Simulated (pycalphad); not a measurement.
An equivalent pycalphad script:

```python
from pycalphad import Database, equilibrium, calculate, variables as v
import numpy as np
db = Database('COST507.tdb')
comps = ['AL', 'SN', 'ZN', 'VA']
phases = ['BCT_A5', 'FCC_A1', 'HCP_ZN', 'LIQUID']
eq = equilibrium(db, comps, phases, {v.X('SN'): 0.002, v.X('ZN'): 0.0029, v.T: np.arange(1100, 349, -25), v.P: 101325, v.N: 1}, output=['HM', 'SM'])
```

CALPHAD calculation (pycalphad, COST 507 light-alloy database (1999)), 1 atm. These are 1990s assessments: newer ones move some temperatures and phases. Phase fractions are per mole of atoms.

Results at three of the temperatures:

```
T = 1000.00 K, P = 101325 Pa, N = 1 mol of atoms
G = -43015 J/mol, H = 31010 J/mol, S = 74.02 J/(mol K)  (SER reference)
chemical potentials (J/mol): Al -42715, Sn -108989, Zn -100379
phase             fraction      x(Al)      x(Sn)      x(Zn)
LIQUID              1.0000     0.9951     0.0020     0.0029
```

```
T = 775.00 K, P = 101325 Pa, N = 1 mol of atoms
G = -28990 J/mol, H = 13171 J/mol, S = 54.40 J/(mol K)  (SER reference)
chemical potentials (J/mol): Al -28837, Sn -52462, Zn -65087
phase             fraction      x(Al)      x(Sn)      x(Zn)
FCC_A1              0.9990     0.9958     0.0013     0.0029
LIQUID              0.0010     0.2729     0.7175     0.0096
```

```
T = 750.00 K, P = 101325 Pa, N = 1 mol of atoms
G = -27642 J/mol, H = 12407 J/mol, S = 53.40 J/(mol K)  (SER reference)
chemical potentials (J/mol): Al -27497, Sn -49875, Zn -62135
phase             fraction      x(Al)      x(Sn)      x(Zn)
FCC_A1              0.9988     0.9960     0.0011     0.0029
LIQUID              0.0012     0.2225     0.7682     0.0093
```

Changes of the phase set, refined by bisection:

| T (K) | phases above | phases below |
|---|---|---|
| 931.0 | liquid | fcc + liquid |
| 500.3 | fcc + liquid | bct (Sn) + fcc + liquid |
| 500.2 | bct (Sn) + fcc + liquid | bct (Sn) + fcc |

FCC_A1 is fcc.
